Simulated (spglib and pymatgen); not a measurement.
Space group Fd-3m, origin choice 1 (No. 227); a = 6.986 Å, b = 6.986 Å, c = 6.986 Å, α = 90.00°, β = 90.00°, γ = 90.00°

```json
[
 {"atom": "Yb", "site": "8a", "symmetry": "-43m", "x": "0.0000", "y": "0.0000", "z": "0.0000"},
 {"atom": "Ni", "site": "16d", "symmetry": ".-3m", "x": "0.6250", "y": "0.6250", "z": "0.6250"}
]
```

Problem. How many optical modes are there at Γ, of which symmetry, and which show in IR and Raman spectra?

Solution. Point group m-3m, 6 atoms in the primitive cell, 18 modes. Γ = T2g + A2u + Eu + 3T1u + T2u. Acoustic: T1u. IR active: 2T1u. Raman active: T2g. Silent: A2u + Eu + T2u. (Labels as in phonopy's character tables, standard setting.)

The structure is the DFT-relaxed one (GGA, GGA+U or r2SCAN) of Materials Project entry mp-1980. Worked out with spglib and pymatgen to 0.01 Å.
